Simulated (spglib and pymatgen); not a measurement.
Total pair distribution g(r) of the ideal crystal, all pairs weighted alike, broadened by a Gaussian of σ = 0.08 Å:

(r (Å), g(r)): (2.0, 0.00); (2.1, 0.05); (2.2, 0.19); (2.3, 0.16); (2.4, 0.04); (2.5, 0.11); (2.6, 0.36); (2.7, 1.25); (2.8, 2.55); (2.9, 2.26); (3.0, 1.19); (3.1, 1.13); (3.2, 1.41); (3.3, 1.47); (3.4, 2.28); (3.5, 3.64); (3.6, 3.18); (3.7, 1.33); (3.8, 0.32); (3.9, 0.16); (4.0, 0.35); (4.1, 0.33); (4.2, 0.21); (4.3, 0.23); (4.4, 0.07); (4.5, 0.06); (4.6, 0.37); (4.7, 0.94); (4.8, 0.97); (4.9, 0.61); (5.0, 0.84); (5.1, 1.14); (5.2, 1.14); (5.3, 1.43); (5.4, 1.37); (5.5, 1.21); (5.6, 1.40); (5.7, 0.96); (5.8, 0.90); (5.9, 1.64); (6.0, 1.91)

To which candidate does the pair distribution belong?
A) DyGa3Ni2, P6/mmm (No. 191), a = b = 8.9073 Å, c = 4.0243 Å, α = β = 90.00°, γ = 120.00°
B) Dy6GaCo2, Immm (No. 71), a = 9.2750 Å, b = 9.5443 Å, c = 9.9306 Å, α = β = γ = 90.00°
C) DyGa2Ni3, P-62m (No. 189), a = b = 8.6993 Å, c = 4.0336 Å, α = β = 90.00°, γ = 120.00°
D) Dy4Ga12Pt, Im-3m (No. 229), a = b = c = 8.5451 Å, α = β = γ = 90.00°

B, Dy6GaCo2, Immm (No. 71), a = 9.2750 Å, b = 9.5443 Å, c = 9.9306 Å, α = β = γ = 90.00°

Other candidates: DyGa3Ni2, DFT-relaxed, Materials Project mp-542992; DyGa2Ni3, DFT-relaxed, Materials Project mp-1225918; Dy4Ga12Pt, DFT-relaxed, Materials Project mp-1212792.

Coordinates from mp-1106164 of the Materials Project (computed, not measured). Analysis: spglib and pymatgen, 0.01 Å.
